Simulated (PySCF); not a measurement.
H4O4Zr, SMILES [OH][Zr]([OH])([OH])[OH], multiplicity 1.

Coordinates come from a r2SCAN-D4/def2-SVP optimisation. The spin state was assumed, not searched. The isomer is the one that the SMILES or the coordinates give; other isomers of the formula were not compared. The def2 effective core potentials stand for the cores of Zr; spin–orbit coupling is left out. The values are those of a single conformer.

These are TDDFT-PBE0/def2-SVPD run with PySCF values and carry that method's errors.

Vertical excitations; the highest root listed may be one member of a degenerate set. The molecule is in vacuum. State labels are in the subgroup D2.

Computed UV-visible absorptions:
| state | symmetry | energy (eV) | λ (nm) | f | main pairs |
|---|---|---|---|---|---|
| S1 | B2 | 7.30 | 170 | 0.000 | HOMO−1→LUMO (degenerate set) |
| S2 | B3 | 7.30 | 170 | 0.000 | HOMO→LUMO (degenerate set) |
| S3 | B1 | 7.30 | 170 | 0.000 | HOMO−2→LUMO (degenerate set) |
| S4 | B3 | 7.58 | 163 | 0.000 | HOMO→LUMO+4, HOMO→LUMO+5 (degenerate set) |
| S5 | B1 | 7.58 | 163 | 0.000 | HOMO−2→LUMO+5 (degenerate set) |
| S6 | B2 | 7.58 | 163 | 0.000 | HOMO−1→LUMO+4 (degenerate set) |
| S7 | B2 | 7.77 | 160 | 0.061 | HOMO−4→LUMO, HOMO→LUMO+1, HOMO−2→LUMO+3, HOMO−1→LUMO+5 (degenerate set) |
| S8 | B1 | 7.77 | 160 | 0.061 | HOMO−5→LUMO, HOMO−1→LUMO+3, HOMO→LUMO+2, HOMO−2→LUMO+4 (degenerate set) |
| S9 | B3 | 7.77 | 160 | 0.061 | HOMO−3→LUMO, HOMO−2→LUMO+2, HOMO−1→LUMO+1 (degenerate set) |
| S10 | B1 | 7.81 | 159 | 0.002 | HOMO−2→LUMO+4 63 %, HOMO−5→LUMO+5 14 %, HOMO−5→LUMO 11 % |
| T1 | B2 | 7.12 | 174 | 0 | HOMO−1→LUMO (degenerate set) |
| T2 | B3 | 7.12 | 174 | 0 | HOMO→LUMO (degenerate set) |
| T3 | B1 | 7.12 | 174 | 0 | HOMO−2→LUMO (degenerate set) |
| T4 | B1 | 7.18 | 173 | 0 | HOMO−2→LUMO+4 70 % |
Triplets are in the Tamm–Dancoff approximation, which puts them higher than full response would, so one can lie above its singlet here.
